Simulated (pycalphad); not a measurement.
CALPHAD calculation (pycalphad, COST 507 light-alloy database (1999)), 1 atm. These are 1990s assessments: newer ones move some temperatures and phases. Amounts are mole fractions of atoms.

Q: Give the equilibrium state of Al-2.72Cu-0.61Mg (at.%) at 267 °C.

A: fcc, fraction 0.920, with 0.14 Cu, 0.45 Mg at.%; ALCU_THETA, fraction 0.072, with 33.2 Cu, no Mg at.%; SPHASE, fraction 0.008, with 25.0 Cu, 25.0 Mg at.%.

Q: Give the equilibrium state of Al-2.72Cu-0.61Mg (at.%) at 447 °C.

A: fcc, fraction 0.948, with 1.1 Cu, 0.64 Mg at.%; ALCU_THETA, fraction 0.052, with 32.5 Cu, no Mg at.%.

Database names, with the compositions (at.%) that they take in these runs: ALCU_THETA: Al 67 Cu 32; SPHASE: Al 50 Cu 25 Mg 25. An entry "none" or "no" means that the model of the phase leaves that element out.
